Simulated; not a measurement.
H₂I₂Si, charge +1, doublet, at the geometry of the source list (a state made from the parent by changing its charge; the spin is typed, not shown lowest) (all electrons, no relativity), with bond 3-1 at 1.8 times its length; CASSCF(7,5)/STO-3G.

Input for the program:
Input for the program:
```yaml
crystal:
  periodic: [false, false, false]
  atoms:
    - {symbol: Si, position_ang: [0.00470000, -0.25790000, 0.00720000]}
    - {symbol: I, position_ang: [2.01200000, 1.15220000, -0.00480000]}
    - {symbol: I, position_ang: [-3.59638000, 2.30476000, -0.10152000]}
    - {symbol: H, position_ang: [-0.02520000, -1.00160000, 1.24870000]}
    - {symbol: H, position_ang: [0.00450000, -1.05850000, -1.19800000]}
basis:
  gaussian:
    orbitals: STO-3G
hamiltonian:
  xc: hf
total_charge: 1
correlation: {active_space: {window: {electrons: 7, orbitals: 5}}}
magnetization: {spin_polarized: false, initial_magnetization: 1}
```

The log (banner, timings and long lists left out):

```
Functional definition: HF
674 factors; integrals over basis functions are off by at most 2.0e-5 eV
mean field evaluation 1: about -380627.4828 eV, gradient 1.9e1 eV
mean field evaluation 2: about -380627.4843 eV, gradient 1.9e1 eV
mean field evaluation 4: about -380630.1693 eV, gradient 1.5e0 eV
mean field evaluation 8: about -380630.2191 eV, gradient 3.2e-3 eV
mean field evaluation 16: about -380630.2187 eV, gradient 2.8e-6 eV
mean field evaluation 32: about -380630.1264 eV, gradient 2.7e-1 eV
mean field evaluation 64: about -380630.2187 eV, gradient 1.6e-2 eV
mean field -380630.21865556 eV, -13987.9025351632 hartree, gradient 2.8e-6 eV, S^2 0.750000; 9 other end points of the search recorded, 0 dependent functions left out
reference -380630.21865556 eV, -13987.9025351632 hartree; 61, 60 occupied and 4, 5 virtual orbitals, 674 factors
state -380630.83272191 eV, -13987.9251016855 hartree
Total energy: -380630.83272191 eV, -13987.9251016855 hartree
```
